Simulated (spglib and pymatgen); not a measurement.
Space group Pca2₁ (No. 29); a = 5.7908 Å, b = 5.9551 Å, c = 5.4517 Å, α = β = γ = 90.00°

| atom | site | symmetry | x | y | z |
|---|---|---|---|---|---|
| Pb | 4a | 1 | 0.0259 | 0.2786 | 0.2525 |
| O | 4a | 1 | 0.3843 | 0.3845 | 0.3670 |

Task: Decompose the zone-centre vibrations into irreducible representations and say which are IR or Raman active.

Result: Point group mm2, 8 atoms in the primitive cell, 24 modes. Γ = 6A1 + 6A2 + 6B1 + 6B2. Acoustic: A1 + B1 + B2. IR active: 5A1 + 5B1 + 5B2. Raman active: 5A1 + 6A2 + 5B1 + 5B2. Silent: none. (Labels as in phonopy's character tables, standard setting.)

Task: State what symmetry allows for the dielectric, piezoelectric and elastic tensors.

Result: 
- Point group: mm2
- Centre of inversion: no
- Chiral (Sohncke) group: no
- Spontaneous polarisation: allowed, components z
- Dielectric tensor: 3 independent; non-zero ε11, ε22, ε33
- Piezoelectric tensor: 5 independent; non-zero d15, d24, d31, d32, d33
- Elastic tensor: 9 independent; non-zero C11, C12, C13, C22, C23, C33, C44, C55, C66

(Cartesian frame: a along x, b in the xy plane; Voigt indices.)

Coordinates from mp-550714 of the Materials Project (computed, not measured). By spglib and pymatgen, symprec 0.01 Å.
